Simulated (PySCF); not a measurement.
All values below come from B3LYP-D3(BJ)/def2-SVP in PySCF 2.14.0. All species are isolated molecules in the gas phase. One relaxed conformer stands for a flexible species; it need not be the lowest. B3LYP has the VWN-RPA correlation part, as in Gaussian. Delta-SCF ions had no search for a lower state. 

Reference species (SMILES): `Oc1ccc(O)cc1` (H–O–C–C torsion 0°, C–C–O–H torsion -180°) (neutral, multiplicity 1).

The HOMO–LUMO gap is 5.23 eV. The LUMO is -0.34 eV and the vertical ionisation energy (Delta-SCF) comes out as 7.74 eV.

Changed species: `c1c(C(F)(F)F)ccc(C(F)(F)F)c1` (X = trifluoromethyl; the reference has X = hydroxy).

Problem. Give the shifts of the HOMO–LUMO gap, LUMO and vertical ionisation energy (Delta-SCF).

Solution. the HOMO–LUMO gap goes up by 1.04 eV, to 6.27 eV; the LUMO decreases by 1.38 eV, to -1.72 eV; the vertical ionisation energy (Delta-SCF) increases by 2.41 eV, to 10.15 eV.
